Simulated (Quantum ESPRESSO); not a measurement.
```
GaInTl2F6
1.0
    0.00000     4.53559     4.53559
    4.53559     0.00000     4.53559
    4.53559     4.53559     0.00000
Tl In Ga F
2 1 1 6
Cartesian
  2.26780   2.26780   2.26780
  6.80339   6.80339   6.80339
  0.00000   0.00000   0.00000
  4.53559   4.53560   4.53559
  6.47184   4.53560   4.53560
  2.59935   4.53560   4.53560
  4.53559   6.47184   4.53560
  4.53559   2.59935   4.53560
  4.53559   4.53560   6.47184
  4.53559   4.53560   2.59935
```
The cell comes from the Materials Project (a computed structure). It is Tl2InGaF6 in Fm-3m; whether this form has been observed was not checked. Stability against distortions was not tested.

A lattice sum over point charges, one formal value an element (Tl +1, In +1, Ga +3, F -1), with no Sternheimer factor, costs far less than a self-consistent run. Taken along the main axis of each site's self-consistent tensor, it gives:

| site | V along that axis, point charges (a.u.) |
|---|---|
| F (atoms 5, 6, 7, 8, 9, 10) | 0.103 |

Q: How do the values of a PBE PAW density (pw.x of a modified build of Quantum ESPRESSO, JTH datasets) with the all-electron reconstruction of Petrilli and co-workers compare?

A: 
| site | Vzz, PAW (a.u.) | PAW over point charges |
|---|---|---|
| F | 0.932 | 9.0 |
  Cores are frozen. Against all-electron runs on small test molecules, this scheme's |Vzz| missed by −6 to +4 % (−29 % in KF) on F.
